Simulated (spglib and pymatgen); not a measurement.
Space group Cc (No. 9); a = 8.5927 Å, b = 5.1450 Å, c = 5.4609 Å, α = γ = 90.00°, β = 124.47°

| atom | site | symmetry | x | y | z |
|---|---|---|---|---|---|
| Sb | 4a | 1 | 0.0295 | 0.2193 | 0.8492 |
| O | 4a | 1 | 0.2893 | 0.1162 | 0.0863 |
| O | 4a | 1 | 0.4610 | 0.5794 | 0.0997 |
| F | 4a | 1 | 0.0989 | 0.5561 | 0.1011 |

Problem. Which lines does a powder of this crystal give with neutron radiation (λ = 1.5401 Å)?

Solution. Simulated powder pattern, neutron, λ = 1.5401 Å (kinematic, ideal powder, no thermal factors, coherent scattering alone; the 30 strongest lines at most, above 1 %, up to 2θ = 90°):

| 2θ (°) | I/Imax (%) | hkl |
|---|---|---|
| 23.77 | 69 | (-1 1 1) |
| 25.11 | 30 | (200) |
| 40.01 | 33 | (002) |
| 40.33 | 100 | (021) |
| 40.45 | 94 | (-3 1 2) |
| 42.05 | 91 | (310) |
| 48.66 | 31 | (-2 2 2) |
| 51.54 | 14 | (400) |
| 53.51 | 55 | (-3 1 3) |
| 54.07 | 51 | (022) |
| 55.03 | 13 | (130) |
| 56.10 | 52 | (311) |
| 63.14 | 87 | (-3 3 1) |
| 65.15 | 46 | (-6 0 2) |
| 71.10 | 17 | (222) |
| 71.85 | 38 | (-3 1 4) |
| 72.89 | 37 | (023) |
| 75.17 | 37 | (312) |
| 76.33 | 18 | (-3 3 3) |
| 77.02 | 28 | (041) |
| 78.40 | 31 | (-6 2 3) |
| 78.50 | 19 | (331) |
| 79.13 | 14 | (240) |
| 80.55 | 26 | (-6 2 1) |
| 80.91 | 15 | (-5 3 1) |
| 81.11 | 14 | (-7 1 3) |
| 86.33 | 40 | (004) |
| 87.18 | 19 | (042) |
| 87.48 | 22 | (-6 2 4) |
| 89.56 | 12 | (-4 4 2) |

The structure is the DFT-relaxed one (GGA, GGA+U or r2SCAN) of Materials Project entry mp-752561. Analysis: spglib and pymatgen, 0.01 Å.
